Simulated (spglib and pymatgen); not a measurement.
A powder of NdGa₆ is tetragonal.

Simulated powder pattern, Cu Kα, λ = 1.54184 Å (kinematic, ideal powder, no thermal factors, no anomalous dispersion; the 18 strongest lines at most, above 1 %, up to 2θ = 90°):

```csv
2θ (°),I/Imax (%)
31.55,31
32.03,100
35.36,12
35.42,15
38.16,15
41.11,13
41.43,35
42.56,45
46.85,16
52.68,9.0
53.93,17
57.29,7.7
60.90,13
61.76,11
69.00,7.8
69.95,11
71.28,13
77.12,10
```

**Question.** What lattice and cell parameters give these lines?

**Answer.** Centring P, a = 6.008 Å, b = 6.008 Å, c = 7.616 Å, α = 90.00°, β = 90.00°, γ = 90.00°. Lines: 31.55° (112), 32.03° (201), 35.36° (003), 35.42° (211), 38.16° (202), 41.11° (212), 41.43° (113), 42.56° (220), 46.85° (203), 52.68° (114), 53.93° (312), 57.29° (204), 60.90° (313), 61.76° (400), 69.00° (412), 69.95° (314), 71.28° (421), 77.12° (333). The structure behind the pattern has space group P4/nbm, origin choice 1 (No. 125); the lines alone need not fix it.

The structure is the DFT-relaxed one (GGA, GGA+U or r2SCAN) of Materials Project entry mp-1104008. Analysis: spglib and pymatgen, 0.01 Å.
